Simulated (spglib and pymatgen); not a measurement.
The cell below is in an arbitrary setting: basis, origin, orientation and order of atoms are not standard.

```
LaRhO3
1.0
    5.76156     0.00000    -5.50481
    0.00000     7.90194     5.50481
    0.00000    -7.90194     0.00000
La O Rh
4 12 4
Direct
  0.15628   0.73271   0.21783
  0.53054   0.60697   0.59209
  0.03054   0.63969   0.62481
  0.65628   0.76543   0.25055
  0.79295   0.69207   0.47666
  0.61799   0.11335   0.09847
  0.06883   0.06419   0.54931
  0.89387   0.29299   0.97864
  0.39387   0.68033   0.36598
  0.11799   0.30821   0.29333
  0.39387   0.68033   0.96492
  0.29295   0.07941   0.86400
  0.89387   0.29299   0.57758
  0.29295   0.07941   0.26506
  0.56883   0.25905   0.74417
  0.79295   0.69207   0.87772
  0.09341   0.18620   0.92132
  0.59341   0.18620   0.42132
  0.09341   0.18620   0.42132
  0.59341   0.18620   0.92132
```

Q: What is the symmetry of this crystal? Give space group, standard cell and sites.

A: Orthorhombic, point group mmm, Pearson symbol oP20; the primitive cell holds 20 atoms. Sites, in one of the equivalent choices of origin:

Space group Pnma (No. 62); a = 5.762 Å, b = 7.902 Å, c = 5.505 Å, α = 90.00°, β = 90.00°, γ = 90.00°

```
atom  site  symmetry       x       y       z
----  ----  --------  ------  ------  ------
La      4c       .m.  0.0629  0.7500  0.0164
Rh      4b        -1  0.0000  0.0000  0.5000
O       8d         1  0.1995  0.0495  0.8063
O       4c       .m.  0.0246  0.2500  0.4026
```

Coordinates from mp-5163 of the Materials Project (computed, not measured). Worked out with spglib and pymatgen to 0.01 Å.
